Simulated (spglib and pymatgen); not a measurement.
## Ti2Co in Fd-3m

Space group Fd-3m, origin choice 1 (No. 227); a = b = c = 11.166 Å, α = β = γ = 90.00°

```csv
atom,site,symmetry,x,y,z
Ti,16c,.-3m,0.1250,0.1250,0.1250
Ti,48f,2.mm,0.0000,0.0000,0.3133
Co,32e,.3m,0.3426,0.3426,0.3426
```

Task: Describe the stacking of atomic layers parallel to (001) and the surface mesh of an ideal cut.

Result: Surface mesh 7.896 Å × 7.896 Å, angle 90.0°, area 62.34 Å². The stacking repeats (up to a lateral shift) every 5.583 Å. Layers (atoms within 0.1 Å grouped), per mesh:

```csv
layer,height (Å),atoms,gap to next (Å)
1,0.00,Ti4,0.71
2,0.71,Ti,0.33
3,1.03,Co2,0.36
4,1.40,Ti2,0.36
5,1.76,Co2,0.33
6,2.08,Ti,0.71
7,2.79,Ti4,0.71
8,3.50,Ti,0.33
9,3.83,Co2,0.36
10,4.19,Ti2,0.36
11,4.55,Co2,0.33
12,4.88,Ti,0.71
```

The structure is the DFT-relaxed one (GGA, GGA+U or r2SCAN) of Materials Project entry mp-1191331. (spglib and pymatgen; tolerance 0.01 Å.)
